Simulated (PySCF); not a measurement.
BeF, SMILES [F][Be+], charge +1.

The structure is a stationary point at PBE0-D3(BJ)/def2-TZVPD. The spin state was assumed, not searched.

Two levels are set side by side: PBE/def2-TZVPD (PySCF) and ωB97X/def2-TZVPD (PySCF). Same geometry, gas phase. Differences are taken from unrounded values.

| quantity | ωB97X |
|---|---|
| orbital gap (eV) | 13.32 |
| highest occupied level (eV) | -21.83 |
| lowest empty level (eV) | -8.51 |
| mean polarisability (bohr³) | 7.2 |

### Question
What does PBE give, and how far is it from ωB97X? (The exact figures need the calculation; the answer reports its results.)

### Answer

```json
[
 {"quantity": "orbital gap (eV)", "PBE": "5.40", "PBE minus ωB97X": "-7.92"},
 {"quantity": "highest occupied level (eV)", "PBE": "-17.46", "PBE minus ωB97X": "4.37"},
 {"quantity": "lowest empty level (eV)", "PBE": "-12.06", "PBE minus ωB97X": "-3.55"},
 {"quantity": "mean polarisability (bohr³)", "PBE": "7.9", "PBE minus ωB97X": "0.7"}
]
```

Without exact exchange PBE keeps part of each electron's self-repulsion, which lifts occupied levels and narrows the gap. Loosely held outer electrons make PBE densities more polarisable. Differences between two approximate levels are no errors against the true value.

Rough cost on one machine, each run with all the roots and properties that it gave: ωB97X against PBE within a factor of 2.
